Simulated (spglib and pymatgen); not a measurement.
In$_{3}$Cu(AsSe)$_{2}$ in P-4m2

```cif
data_As2CuIn3Se2
_chemical_formula_sum 'In3 Cu1 As2 Se2'
_space_group_name_H-M_alt 'P-4m2'
_space_group_IT_number 115
_space_group_name_Hall 'P -4 -2'
_cell_length_a 4.28130
_cell_length_b 4.28130
_cell_length_c 11.89428
_cell_angle_alpha 90.000
_cell_angle_beta 90.000
_cell_angle_gamma 90.000
loop_
_atom_site_label
_atom_site_type_symbol
_atom_site_symmetry_multiplicity
_atom_site_Wyckoff_symbol
_atom_site_fract_x
_atom_site_fract_y
_atom_site_fract_z
_atom_site_occupancy
In1 In 2 f 0.50000 0.50000 0.23854 1
In2 In 1 d 0.00000 0.00000 0.50000 1
Cu1 Cu 1 a 0.00000 0.00000 0.00000 1
As1 As 2 g 0.50000 0.00000 0.37002 1
Se1 Se 2 g 0.00000 0.50000 0.10342 1
```

**Question.** How many optical modes are there at Γ, of which symmetry, and which show in IR and Raman spectra?

**Answer.** Point group -42m, 8 atoms in the primitive cell, 24 modes. Γ = 3A1 + 5B2 + 8E. Acoustic: B2 + E. IR active: 4B2 + 7E. Raman active: 3A1 + 4B2 + 7E. Silent: none. (Labels as in phonopy's character tables, standard setting.)

Coordinates from mp-1224106 of the Materials Project (computed, not measured). Analysis: spglib and pymatgen, 0.01 Å.
